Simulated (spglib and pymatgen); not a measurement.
A powder of Cs$_{3}$Zr$_{2}$I$_{9}$ is hexagonal.

Simulated powder pattern, Fe Kα, λ = 1.93735 Å (kinematic, ideal powder, no thermal factors, no anomalous dispersion; the 18 strongest lines at most, above 1 %, up to 2θ = 90°):

```tsv
2θ (°)	I/Imax (%)
16.19	22
31.23	16
31.68	12
32.71	77
33.29	40
35.05	100
38.12	67
41.78	21
50.48	17
54.62	55
55.39	21
60.63	13
65.14	11
65.49	35
66.18	12
66.57	16
68.55	12
81.55	7.3
```

Task: What lattice and cell parameters give these lines?

Result: Centring P, a = b = 8.4453 Å, c = 20.2906 Å, α = β = 90.00°, γ = 120.00°. Lines: 16.19° (1 0 -1 1), 31.23° (2 0 -2 1), 31.68° (1 0 -1 5), 32.71° (2 0 -2 2), 33.29° (0006), 35.05° (2 0 -2 3), 38.12° (2 0 -2 4), 41.78° (2 0 -2 5), 50.48° (2 0 -2 7), 54.62° (2 2 -4 0), 55.39° (2 0 -2 8), 60.63° (2 0 -2 9), 65.14° (4 0 -4 2), 65.49° (2 2 -4 6), 66.18° (2 0 -2 10), 66.57° (4 0 -4 3), 68.55° (4 0 -4 4), 81.55° (4 0 -4 8). The structure behind the pattern has space group P6₃/mmc (No. 194); the lines alone need not fix it.

Structure: Materials Project mp-540822, relaxed with DFT. Worked out with spglib and pymatgen to 0.01 Å.
